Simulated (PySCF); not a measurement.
Gas-phase reaction: CO2 + 2 SO2 = CS2 + 6 O

Computed with PySCF and rigid-rotor harmonic-oscillator thermochemistry at 1 bar. Table values come from the NASA 1993 polynomials. † marks an energy on the PBE0/def2-TZVP geometry and frequencies; other levels use their own. MP2 and CCSD(T) freeze the core. 6-31G* has spherical d functions here. Open shells (unrestricted): O (multiplicity 3); the rest are closed-shell singlets. Spin-orbit splitting is ignored; it lowers the true energy and changes the entropy of O. B3LYP is the form with VWN-RPA correlation. MP2 isn't extrapolated to the basis-set limit. CCSD(T) isn't extrapolated to the basis-set limit. Warning, large T1 diagnostic: CS2, SO2 (CCSD(T)/def2-SVP†).

```tsv
level	ΔH°(298 K), kJ
table	2599.2
B3LYP/6-31G*	2338.1
CCSD(T)/def2-SVP†	…
HF/6-31G*	967.9
MP2/def2-TZVPP†	2674.9
PBE/def2-SVP	…
PBE0/def2-QZVP†	…
PBE0/def2-SVP†	2326.5
ωB97M-V/def2-TZVP†	…
ωB97X-V/def2-TZVP†	2566.4
```

### Question
What belongs in the gaps?

### Answer

- CCSD(T)/def2-SVP†, ΔH°(298 K), kJ: 2119.5
- PBE/def2-SVP, ΔH°(298 K), kJ: 2645.3
- PBE0/def2-QZVP†, ΔH°(298 K), kJ: 2539.6
- ωB97M-V/def2-TZVP†, ΔH°(298 K), kJ: 2571.7
